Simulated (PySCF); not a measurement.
C3H7O (SMILES [CH2]CCO), doublet, geometry from GFN2-xTB; DF-SCAN/pcseg-1 in PySCF.

The PySCF input:
```python
from pyscf import gto, scf, dft

mol = gto.M(
    atom='''
C     1.913856   -0.120875   -0.140676
C     0.603811    0.524366   -0.000774
C    -0.561580   -0.507694   -0.001985
O    -1.808062    0.094403    0.220070
H     2.376110   -0.590935    0.705090
H     2.343177   -0.284789   -1.109610
H     0.537033    1.066283    0.946849
H     0.428143    1.224700   -0.822896
H    -0.553347   -1.059240   -0.952184
H    -0.423289   -1.216839    0.816171
H    -1.979858    0.730813   -0.483366
''',
    basis='pcseg-1',
    charge=0,
    spin=1,
    verbose=4,
)

mf = dft.UKS(mol)
mf.xc = 'scan'
mf.grids.radi_method = dft.radi.delley
mf = mf.density_fit(auxbasis='def2-universal-jkfit')
mf.kernel()
mf.analyze()
```

Problem. Write the output that PySCF gives for this input, abridged.

Solution. 
```
PySCF version 2.14.0

[INPUT] verbose = 4
[INPUT] num. atoms = 11
[INPUT] num. electrons = 33
[INPUT] charge = 0
[INPUT] spin (= nelec alpha-beta = 2S) = 1
[INPUT] symmetry False subgroup None
[INPUT] Mole.unit = angstrom
[INPUT] Symbol           X                Y                Z      unit          X                Y                Z       unit  Magmom
[...]
nuclear repulsion = 123.120025365036
number of shells = 26
number of NR pGTOs = 149
number of NR cGTOs = 91
basis = pcseg-1
ecp = {}

******** <class 'pyscf.df.df_jk.DFUKS'> ********
method = DFUKS
initial guess = minao
damping factor = 0
level_shift factor = 0
DIIS = <class 'pyscf.scf.diis.CDIIS'>
diis_start_cycle = 1
diis_space = 8
diis_damp = 0
SCF conv_tol = 1e-09
SCF conv_tol_grad = None
SCF max_cycles = 50
direct_scf = False
number electrons alpha = 17  beta = 16
XC library pyscf.dft.libxc version 7.1.2
    S. Lehtola, C. Steigemann, M. J. T. Oliveira, and M. A. L. Marques,  SoftwareX 7, 1–5 (2018)
XC functionals = scan
    J. Sun, A. Ruzsinszky, and J. P. Perdew,  Phys. Rev. Lett. 115, 036402 (2015)
    J. Sun, A. Ruzsinszky, and J. P. Perdew,  Phys. Rev. Lett. 115, 036402 (2015)
radial grids: B. Delley radial grids. Ref. JCP 104, 9848 (1996); DOI:10.1063/1.471749. log2 algorithm
becke partition: Becke, JCP 88, 2547 (1988); DOI:10.1063/1.454033
pruning grids: <function nwchem_prune>
grids dens level: 3
symmetrized grids: False
atomic radii adjust function: <function treutler_atomic_radii_adjust>
small_rho_cutoff = 0
Set gradient conv threshold to 3.16228e-05
tot grids = 135248
init E= -193.673006987506

cycle= 1 E= -193.473059175905  delta_E=  0.2  |g|= 0.447  |ddm|= 2.16
cycle= 2 E= -193.361830582939  delta_E= 0.111  |g|= 0.704  |ddm|= 1.06
cycle= 3 E= -193.553858533436  delta_E= -0.192  |g|= 0.077  |ddm|= 0.737
cycle= 4 E= -193.556239446986  delta_E= -0.00238  |g|= 0.0308  |ddm|= 0.105
cycle= 5 E= -193.556744676352  delta_E= -0.000505  |g|= 0.00547  |ddm|= 0.0328
cycle= 6 E= -193.556760105753  delta_E= -1.54e-05  |g|= 0.00259  |ddm|= 0.00784
cycle= 7 E= -193.556763789761  delta_E= -3.68e-06  |g|= 0.000916  |ddm|= 0.00322
cycle= 8 E= -193.556764439419  delta_E= -6.5e-07  |g|= 0.000183  |ddm|= 0.00131
cycle= 9 E= -193.556764471773  delta_E= -3.24e-08  |g|= 6.25e-05  |ddm|= 0.000366
cycle= 10 E= -193.55676447433  delta_E= -2.56e-09  |g|= 2.59e-05  |ddm|= 0.00011
cycle= 11 E= -193.556764474608  delta_E= -2.78e-10  |g|= 1.52e-05  |ddm|= 3.71e-05
[...]
converged SCF energy = -193.556764474521  <S^2> = 0.75538376  2S+1 = 2.0053765
Total Energy =                        -193.556764474520662
[...]
spin_pop of  4 H 2py       0.00036
spin_pop of  4 H 2pz      -0.00008
spin_pop of  5 H 1s       -0.02525
spin_pop of  5 H 2s       -0.00013
spin_pop of  5 H 2px       0.00017
spin_pop of  5 H 2py       0.00040
spin_pop of  5 H 2pz      -0.00011
spin_pop of  6 H 1s        0.02191
spin_pop of  6 H 2s        0.00015
spin_pop of  6 H 2px       0.00001
spin_pop of  6 H 2py       0.00002
spin_pop of  6 H 2pz       0.00006
spin_pop of  7 H 1s        0.01152
spin_pop of  7 H 2s        0.00008
spin_pop of  7 H 2px      -0.00001
spin_pop of  7 H 2py       0.00002
spin_pop of  7 H 2pz       0.00006
spin_pop of  8 H 1s       -0.00101
spin_pop of  8 H 2s        0.00025
spin_pop of  8 H 2px      -0.00000
spin_pop of  8 H 2py       0.00003
spin_pop of  8 H 2pz      -0.00000
spin_pop of  9 H 1s       -0.00267
spin_pop of  9 H 2s        0.00016
spin_pop of  9 H 2px      -0.00000
spin_pop of  9 H 2py       0.00003
spin_pop of  9 H 2pz       0.00000
spin_pop of  10 H 1s       -0.00039
spin_pop of  10 H 2s       -0.00002
spin_pop of  10 H 2px       0.00002
spin_pop of  10 H 2py       0.00000
spin_pop of  10 H 2pz      -0.00000
 ** Mulliken Spin Density (per atom)  **
spin density of  0 C =      0.99486
spin density of  1 C =     -0.05552
spin density of  2 C =      0.06451
spin density of  3 O =      0.01546
spin density of  4 H =     -0.02459
spin density of  5 H =     -0.02492
spin density of  6 H =      0.02215
spin density of  7 H =      0.01167
spin density of  8 H =     -0.00074
spin density of  9 H =     -0.00249
spin density of  10 H =     -0.00039
 ** Mulliken pop alpha/beta on meta-lowdin orthogonal AOs **
 ** Mulliken pop       alpha | beta **
In total            17.00000 | 16.00000
 ** Mulliken atomic charges   ( Nelec_alpha | Nelec_beta ) **
charge of  0C =     -0.23558  (     3.61522      2.62036 )
charge of  1C =     -0.18159  (     3.06303      3.11856 )
charge of  2C =      0.06045  (     3.00203      2.93752 )
charge of  3O =     -0.53249  (     4.27397      4.25852 )
charge of  4H =      0.10322  (     0.43610      0.46069 )
charge of  5H =      0.10279  (     0.43615      0.46107 )
charge of  6H =      0.10196  (     0.46010      0.43794 )
charge of  7H =      0.08750  (     0.46209      0.45041 )
charge of  8H =      0.07375  (     0.46276      0.46349 )
charge of  9H =      0.10304  (     0.44724      0.44972 )
charge of  10H =      0.31695  (     0.34133      0.34172 )
Dipole moment(X, Y, Z, Debye):  0.66971,  0.32831, -1.23043
```
